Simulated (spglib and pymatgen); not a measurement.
```cif
data_Ba4Mn4Nd8S20
_chemical_formula_sum 'Ba4 Nd8 Mn4 S20'
_space_group_name_H-M_alt 'I4/mcm'
_space_group_IT_number 140
_space_group_name_Hall '-I 4 2c'
_cell_length_a 7.92390
_cell_length_b 7.92390
_cell_length_c 13.75679
_cell_angle_alpha 90.000
_cell_angle_beta 90.000
_cell_angle_gamma 90.000
loop_
_atom_site_label
_atom_site_type_symbol
_atom_site_symmetry_multiplicity
_atom_site_Wyckoff_symbol
_atom_site_fract_x
_atom_site_fract_y
_atom_site_fract_z
_atom_site_occupancy
Ba1 Ba 4 a 0.00000 0.00000 0.25000 1
Nd1 Nd 8 h 0.16189 0.33811 0.00000 1
Mn1 Mn 4 b 0.00000 0.50000 0.25000 1
S1 S 16 l 0.34990 0.15010 0.13315 1
S2 S 4 c 0.00000 0.00000 0.00000 1
```

Task: Compute the powder pattern for Cu Kα radiation (λ = 1.54184 Å).

Result: Simulated powder pattern, Cu Kα, λ = 1.54184 Å (kinematic, ideal powder, no thermal factors, no anomalous dispersion; the 30 strongest lines at most, above 1 %, up to 2θ = 90°):

```csv
2θ (°),d (Å),I/Imax (%),hkl
12.87,6.878,16,(002)
20.44,4.344,21,(112)
25.91,3.439,33,(004)
25.95,3.433,72,(202)
25.96,3.432,40,(211)
31.92,2.804,100,(213)
31.95,2.802,23,(220)
34.53,2.597,7.8,(204)
35.84,2.506,44,(310)
41.55,2.173,38,(215)
41.58,2.172,19,(224)
44.75,2.025,15,(314)
45.72,1.984,18,(206)
47.78,1.904,18,(402)
47.79,1.903,8.6,(411)
50.65,1.802,15,(332)
51.56,1.772,17,(413)
51.58,1.772,15,(420)
53.27,1.720,12,(008)
58.59,1.576,9.6,(415)
58.61,1.575,13,(424)
61.90,1.499,10,(406)
64.33,1.448,9.6,(336)
65.88,1.418,14,(318)
66.77,1.401,14,(523)
71.43,1.321,9.3,(600)
72.90,1.298,8.8,(525)
77.33,1.234,8.6,(428)
77.43,1.233,8.7,(622)+(541)
81.64,1.179,7.2,(2 1 11)
```

Coordinates from mp-16456 of the Materials Project (computed, not measured). By spglib and pymatgen, symprec 0.01 Å.
